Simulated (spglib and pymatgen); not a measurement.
A powder of SrCe2(SF2)2 is tetragonal.

Simulated powder pattern, Co Kα, λ = 1.79026 Å (kinematic, ideal powder, no thermal factors, no anomalous dispersion; the 18 strongest lines at most, above 1 %, up to 2θ = 90°):

```json
[
 {"2θ (°)": "20.72", "I/Imax (%)": "7.4"},
 {"2θ (°)": "30.23", "I/Imax (%)": "100"},
 {"2θ (°)": "31.30", "I/Imax (%)": "22"},
 {"2θ (°)": "36.79", "I/Imax (%)": "40"},
 {"2θ (°)": "38.31", "I/Imax (%)": "8.8"},
 {"2θ (°)": "45.39", "I/Imax (%)": "12"},
 {"2θ (°)": "49.06", "I/Imax (%)": "58"},
 {"2θ (°)": "53.00", "I/Imax (%)": "30"},
 {"2θ (°)": "55.05", "I/Imax (%)": "25"},
 {"2θ (°)": "62.24", "I/Imax (%)": "28"},
 {"2θ (°)": "62.86", "I/Imax (%)": "13"},
 {"2θ (°)": "72.30", "I/Imax (%)": "6.0"},
 {"2θ (°)": "78.26", "I/Imax (%)": "9.3"},
 {"2θ (°)": "79.94", "I/Imax (%)": "17"},
 {"2θ (°)": "86.13", "I/Imax (%)": "6.0"},
 {"2θ (°)": "86.68", "I/Imax (%)": "6.1"},
 {"2θ (°)": "88.88", "I/Imax (%)": "5.6"},
 {"2θ (°)": "89.75", "I/Imax (%)": "7.8"}
]
```

Problem. Assign Miller indices and find the cell.

Solution. Centring I, a = 4.0119 Å, b = 4.0119 Å, c = 19.9081 Å, α = 90.00°, β = 90.00°, γ = 90.00°. Lines: 20.72° (004), 30.23° (103), 31.30° (006), 36.79° (110), 38.31° (112), 45.39° (107), 49.06° (116), 53.00° (200), 55.05° (109), 62.24° (213), 62.86° (206), 72.30° (217), 78.26° (220), 79.94° (219), 86.13° (303), 86.68° (226), 88.88° (2 0 12), 89.75° (310). The structure behind the pattern has space group I4/mmm (No. 139); the lines alone need not fix it.

Structure: Materials Project mp-1218416, relaxed with DFT. By spglib and pymatgen, symprec 0.01 Å.
